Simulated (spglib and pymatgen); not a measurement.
```cif
data_Er2Li2S4
_chemical_formula_sum 'Li2 Er2 S4'
_space_group_name_H-M_alt 'P 1'
_space_group_IT_number 1
_cell_length_a 6.70045
_cell_length_b 6.70045
_cell_length_c 6.70045
_cell_angle_alpha 132.800
_cell_angle_beta 132.800
_cell_angle_gamma 68.969
loop_
_space_group_symop_operation_xyz
  'x, y, z'
loop_
_atom_site_label
_atom_site_type_symbol
_atom_site_fract_x
_atom_site_fract_y
_atom_site_fract_z
_atom_site_occupancy
Li1 Li 0.75000 0.25000 0.50000 1
Li2 Li 0.00000 0.00000 0.00000 1
Er1 Er 0.50000 0.50000 0.00000 1
Er2 Er 0.25000 0.75000 0.50000 1
S1 S 0.49400 0.99400 0.50000 1
S2 S 0.74400 0.74400 0.00000 1
S3 S 0.25600 0.25600 0.00000 1
S4 S 0.00600 0.50600 0.50000 1
```

Question: Determine the space group and list the independent atoms.

Answer: Tetragonal, point group 4/mmm, Pearson symbol tI16; the primitive cell holds 8 atoms. Sites, in one of the equivalent choices of origin:

Space group I4₁/amd, origin choice 1 (No. 141); a = b = 5.3651 Å, c = 11.0461 Å, α = β = γ = 90.00°

```json
[
 {"atom": "Li", "site": "4a", "symmetry": "-4m2", "x": "0.0000", "y": "0.0000", "z": "0.0000"},
 {"atom": "Er", "site": "4b", "symmetry": "-4m2", "x": "0.0000", "y": "0.0000", "z": "0.5000"},
 {"atom": "S", "site": "8e", "symmetry": "2mm.", "x": "0.0000", "y": "0.0000", "z": "0.2560"}
]
```

Structure: Materials Project mp-35591, relaxed with DFT. Worked out with spglib and pymatgen to 0.01 Å.
